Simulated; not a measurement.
Potential energy curve for GaH, singlet.

Computed with: RHF/cc-pVTZ; NEVPT4(SD) = FIC NEVPT4(SD) on CASSCF(4,5)/cc-pVTZ, cores with 3d frozen; UKS-PBE = unrestricted PBE/cc-pVTZ.

Total energies in hartree (comparable only within one method and basis):

| R / Å | RHF | NEVPT4(SD) | UKS-PBE |
|---|---|---|---|
| 1.27 | -1923.78238 | -1923.85836 | -1925.10038 |
| 1.34 | -1923.80397 | -1923.88004 | -1925.12120 |
| 1.44 | -1923.82349 | -1923.89976 | -1925.14038 |
| 1.50 | -1923.83045 | -1923.90689 | -1925.14741 |
| 1.57 | -1923.83525 | -1923.91193 | -1925.15248 |
| 1.64 | -1923.83730 | -1923.91426 | -1925.15495 |
| 1.68 | -1923.83750 | -1923.91464 | -1925.15545 |
| 1.75 | -1923.83651 | -1923.91401 | -1925.15508 |
| 1.79 | -1923.83533 | -1923.91304 | -1925.15429 |
| 1.82 | -1923.83419 | -1923.91209 | -1925.15347 |
| 1.92 | -1923.82922 | -1923.90775 | -1925.14963 |
| 2.09 | -1923.81803 | -1923.89781 | -1925.14054 |
| 2.27 | -1923.80441 | -1923.88574 | -1925.12925 |
| 2.54 | -1923.78338 | -1923.86753 | -1925.11175 |
| 2.73 | -1923.76914 | -1923.85572 | -1925.10003 |
| 3.00 | -1923.75032 | -1923.84126 | -1925.08496 |
| 3.37 | -1923.72757 | -1923.82650 | -1925.06971 |
| 3.65 | -1923.71261 | -1923.81915 | -1925.06276 |
| 4.19 | -1923.68857 | -1923.81193 | -1925.05508 |
| 4.60 | -1923.67383 | — | -1925.05201 |
| 5.04 | -1923.66075 | — | -1925.05017 |
| 5.91 | -1923.64184 | — | -1925.04973 |
| 6.68 | -1923.63108 | — | -1925.04969 |

A dash means that the run gave no value there, or that the column was ended at a point which the program doubted or which failed a test of continuity chosen for this set; such a test can also cut sound points.

The restricted form behind RHF keeps the bonding electrons paired and can't separate into open-shell fragments. The unrestricted determinant behind UKS-PBE is spin-contaminated at 3.37 to 6.68 Å (<S²> up to 1.0, against 0.00 for a pure singlet).
